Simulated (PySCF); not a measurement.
A series of substituents X on one scaffold: ethyl-X. Gas-phase values, no solvent. One relaxed conformer stands for each flexible species; it need not be the lowest. Strings in code marks are SMILES.

Computed with B3LYP-D3(BJ)/def2-TZVP in PySCF. B3LYP has the VWN-RPA correlation part, as in Gaussian. Excitations are Tamm–Dancoff values on a coarser integration grid. The basis has no diffuse functions, so Rydberg states are missing or too high.

A: X = germyl (`C[CH2][GeH3]`)
B: X = isocyano (`[C-]#[N+]CC`)
C: X = H (`CC`)
D: X = methylsulfinyl
E: X = bromo (`CCBr`)
F: X = dimethylamino (`N(C)(CC)C` (C–C–N–C torsion 65°))

**Question.** Pick the species with the lowest HOMO.

**Answer.** C (-9.41 eV); next is B (-8.36 eV).
